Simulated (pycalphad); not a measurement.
Computed with pycalphad from the COST 507 light-alloy database (1999), at 1 atm. The data set is of 1999 and partly superseded. Amounts are mole fractions of atoms.

Problem. Give the equilibrium state of Li-9.43Al (at.%) at 370 K.

Solution. bcc, fraction 0.694, with 0.01 Al at.%; AL4LI9, fraction 0.306, with 30.8 Al at.%.

Problem. Give the equilibrium state of Li-9.43Al (at.%) at 570 K.

Solution. liquid, fraction 0.867, with 6.1 Al at.%; AL4LI9, fraction 0.133, with 30.8 Al at.%.

Database names, with the compositions (at.%) that they take in these runs: AL4LI9: Li 69 Al 31.
